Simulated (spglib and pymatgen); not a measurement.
```cif
data_Cu4Dy4S8
_chemical_formula_sum 'Dy4 Cu4 S8'
_space_group_name_H-M_alt 'P212121'
_space_group_IT_number 19
_space_group_name_Hall 'P 2ac 2ab'
_cell_length_a 3.96056
_cell_length_b 6.25767
_cell_length_c 13.47609
_cell_angle_alpha 90.000
_cell_angle_beta 90.000
_cell_angle_gamma 90.000
loop_
_atom_site_label
_atom_site_type_symbol
_atom_site_symmetry_multiplicity
_atom_site_Wyckoff_symbol
_atom_site_fract_x
_atom_site_fract_y
_atom_site_fract_z
_atom_site_occupancy
Dy1 Dy 4 a 0.25774 0.24831 0.13308 1
Cu1 Cu 4 a 0.22689 0.12607 0.45254 1
S1 S 4 a 0.76035 0.00272 0.03863 1
S2 S 4 a 0.25704 0.01277 0.79491 1
```

### Question
Which lines does a powder of this crystal give with Cu Kα radiation (λ = 1.54184 Å)?

### Answer
Simulated powder pattern, Cu Kα, λ = 1.54184 Å (kinematic, ideal powder, no thermal factors, no anomalous dispersion; the 30 strongest lines at most, above 1 %, up to 2θ = 90°):

```
2θ (°)  I/Imax (%)    hkl
------  ----------  -----
13.14           15  (002)
15.61           40  (011)
24.39          100  (013)
26.10           24  (102)
26.46           15  (004)
27.46           97  (111)
28.53           11  (020)
33.39           62  (113)
34.97           13  (104)
36.29          9.5  (015)
37.23           10  (121)
39.05           83  (122)
39.30           40  (024)
43.09           15  (115)
43.92           18  (031)
45.82           30  (200)
46.48           54  (106)
49.54           16  (017)
49.87           15  (131)
52.58           24  (213)
60.83           20  (135)
61.92           20  (224)
62.63          8.9  (028)
65.34           10  (231)
65.65           14  (142)
68.67           13  (119)
69.77           11  (217)
80.19           10  (322)
80.99          8.6  (228)
85.27          8.7  (306)
```

The structure is the DFT-relaxed one (GGA, GGA+U or r2SCAN) of Materials Project entry mp-554120. (spglib and pymatgen; tolerance 0.01 Å.)
